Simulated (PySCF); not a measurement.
Gas-phase reaction: AlF3 + CCl3 = Al + CClF3 + Cl2

Energies from PySCF, thermal terms from the rigid-rotor harmonic-oscillator model, ideal gas at 1 bar. 'Table' is the NASA 1993 thermochemical table (part measured, part estimated). † marks an energy on the PBE0/def2-TZVP geometry and frequencies. Open shells (unrestricted): CCl3 (multiplicity 2), Al (multiplicity 2); the rest are closed-shell singlets. Spin-orbit splitting is ignored; it lowers the true energy and changes the entropy of Al. The table's entry may be an old estimate for AlF3, CCl3, CClF3 (not checked at source).

LDA/def2-TZVP† gives ΔH°(298 K) = 697.2 kJ.

Problem. What does ωB97M-V/def2-TZVP† give, and where does the table lie?

Solution. ωB97M-V/def2-TZVP†: 722.5 kJ. Table: 751.6 kJ.
